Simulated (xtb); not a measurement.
xtb input (GFN1-xTB):

```bash
xtb mol.xyz --gfn 1 --opt tight --chrg 0 --uhf 0
```
mol.xyz:
```
8

Si     0.21200961    -0.21047600    -0.80242930
Br    -0.34404896     0.34156021     1.30218135
O      0.93396683     1.05655018    -1.51651770
O     -1.13003906    -0.60899833    -1.62497724
O      1.23063898    -1.47463484    -0.77420802
H      0.48314151     1.90490365    -1.51695326
H     -1.71200626    -1.28125784    -1.26120726
H      2.02590970    -1.41492518    -0.23855282
```

End of the output:

```
 dipole moment from electron density (au)
     X       Y       Z
   0.2384  -0.2349  -0.8969  total (Debye):    2.433

           -------------------------------------------------
          |                Geometry Summary                 |
           -------------------------------------------------

      molecular mass/u    :      159.0110635
   center of mass at/Å    :       -0.0678296       0.0667857       0.2549647
  moments of inertia/u·Å² :        0.1286565E+03   0.3395947E+03   0.3396032E+03
rotational constants/cm⁻¹ :        0.1310282E+00   0.4964044E-01   0.4963920E-01

 * 7 selected distances

     #   Z          #   Z                                           value/Å
     1  14 Si       2  35 Br                                      2.2637666 (max)
     1  14 Si       3   8 O                                       1.6082183
     1  14 Si       4   8 O                                       1.6082209
     1  14 Si       5   8 O                                       1.6081780
     3   8 O        6   1 H                                       0.9438508
     4   8 O        7   1 H                                       0.9435852 (min)
     5   8 O        8   1 H                                       0.9440769

 * 3 distinct bonds (by element types)

   Z      Z             #   av. dist./Å        max./Å        min./Å
   1 H    8 O           3     0.9438376     0.9440769     0.9435852
   8 O   14 Si          3     1.6082057     1.6082209     1.6081780
  14 Si  35 Br          1     2.2637666     2.2637666     2.2637666

optimized geometry written to: xtbopt.xyz

           -------------------------------------------------
          | TOTAL ENERGY              -21.725336856301 Eh   |
          | GRADIENT NORM               0.000513583147 Eh/α |
          | HOMO-LUMO GAP               6.983199334388 eV   |
           -------------------------------------------------

------------------------------------------------------------------------
------------------------------------------------------------------------
 total:
 SCF:
Note: The following floating-point exceptions are signalling: IEEE_DENORMAL
normal termination of xtb
 ANC optimizer:
```
